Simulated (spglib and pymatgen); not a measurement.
Space group Cmce (No. 64); a = 5.185 Å, b = 10.320 Å, c = 11.275 Å, α = β = γ = 90.00°

| atom | site | symmetry | x | y | z |
|---|---|---|---|---|---|
| Ca | 8f | m.. | 0.0000 | 0.3624 | 0.0740 |
| Ca | 8f | m.. | 0.0000 | 0.0526 | 0.1423 |
| P | 8f | m.. | 0.0000 | 0.2446 | 0.3344 |
| N | 8e | .2. | 0.2500 | 0.2883 | 0.2500 |
| N | 8f | m.. | 0.0000 | 0.0894 | 0.3595 |
| N | 8f | m.. | 0.0000 | 0.3394 | 0.4489 |

Problem. List the strongest reflections for Cu Kα radiation (λ = 1.54184 Å).

Solution. Simulated powder pattern, Cu Kα, λ = 1.54184 Å (kinematic, ideal powder, no thermal factors, no anomalous dispersion; the 30 strongest lines at most, above 1 %, up to 2θ = 90°):

```
2θ (°)  I/Imax (%)          hkl
------  ----------  -----------
17.18           13        (020)
29.40           14        (023)
30.63           21        (113)
31.75           29        (004)
32.22           39        (131)
34.60          100        (200)
35.12           96        (132)
35.70           36        (041)
36.32           10        (024)
37.34           35        (114)
38.37           25        (042)
39.54           11        (133)
42.50          7.3        (043)
43.81           43        (025)
46.03           15        (223)
47.66           34        (204)
50.56          8.9        (241)
52.62          9.8        (242)
55.92           14        (243)
56.99           26        (225)
59.06          9.6        (063)
60.89           13  (117)+(206)
61.00          8.9        (046)
62.34           17        (332)
65.67           12        (261)
68.19          7.6        (172)
72.06           15        (246)
72.99           12        (400)
85.14          7.2        (266)
89.19          8.2        (425)
```

Coordinates from mp-8977 of the Materials Project (computed, not measured). (spglib and pymatgen; tolerance 0.01 Å.)
